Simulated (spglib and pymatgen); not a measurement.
An unreduced description of a crystal follows.

```xyz
36
Lattice="-2.9250 5.0663 0.0000 -8.7751 5.0663 25.0712 2.9250 5.0663 0.0000" Properties=species:S:1:pos:R:3 pbc="T T T"
Ba    -1.9364     8.1127     3.6055
Ba    -1.9364     4.7351     1.3824
Ba    -7.7865     4.7351    22.4869
Ba    -1.9364     4.7351     7.7282
Ba    -7.7865     8.1127    24.4703
Ba    -4.8614     9.8014    16.1411
Ba    -4.8614     3.0464    13.9180
Ba    -7.7865     8.1127    20.2638
Ba    -4.8614     9.8014    11.9346
Ba    -1.9364     8.1127     9.9513
Cl    -1.9364     4.7351     4.5158
Cl    -7.7865     8.1127    17.0514
Cl    -1.9364     8.1127     6.8179
Cl    -4.8614     9.8014    19.3535
O     -4.8614     8.0417    14.2911
O     -0.5353     2.1665     1.7555
O     -9.3105     7.2328    22.1138
O     -3.4604     5.6150     9.5782
O     -7.7865     9.8724    22.1138
O     -3.3374    10.6813     9.5782
O     -9.1065    10.7280    24.4703
O     -6.4664    10.7281    24.4703
O     -4.8614     8.0417     9.5782
O     -6.2625     5.6150    14.2911
O     -4.8614     4.8996    11.9346
O     -6.1815     7.1861    11.9346
O     -0.4124     7.2328     1.7555
O     -3.4604     5.6150    14.2911
O     -7.7864    13.0145    24.4703
O     -3.5413     7.1860    11.9346
O      0.9887     4.8061     1.7555
O     -6.2625     7.2328    22.1138
Ru     0.9887     6.4239     0.8088
Ru    -4.8614     6.4239    13.3444
Ru    -7.7865    11.4902    23.0605
Ru    -4.8614     6.4239    10.5249
```

Problem. What is the symmetry of this crystal? Give space group, standard cell and sites.

Solution. Hexagonal, point group 6/mmm, Pearson symbol hP36; the primitive cell holds 36 atoms. Sites, in one of the equivalent choices of origin:

Space group P6₃/mmc (No. 194); a = 5.8501 Å, b = 5.8501 Å, c = 25.0712 Å, α = 90.00°, β = 90.00°, γ = 120.00°

```
atom  site  symmetry       x       y       z
----  ----  --------  ------  ------  ------
Ba      4f       3m.  0.3333  0.6667  0.1709
Ba      4f       3m.  0.6667  0.3333  0.0822
Ba      2d      -6m2  0.6667  0.3333  0.2500
Ru      4e       3m.  0.0000  0.0000  0.1938
Cl      4f       3m.  0.3333  0.6667  0.0459
O       6h       mm2  0.1504  0.3009  0.2500
O      12k       .m.  0.3193  0.1597  0.1560
```

Structure: Materials Project mp-556443, relaxed with DFT. (spglib and pymatgen; tolerance 0.01 Å.)
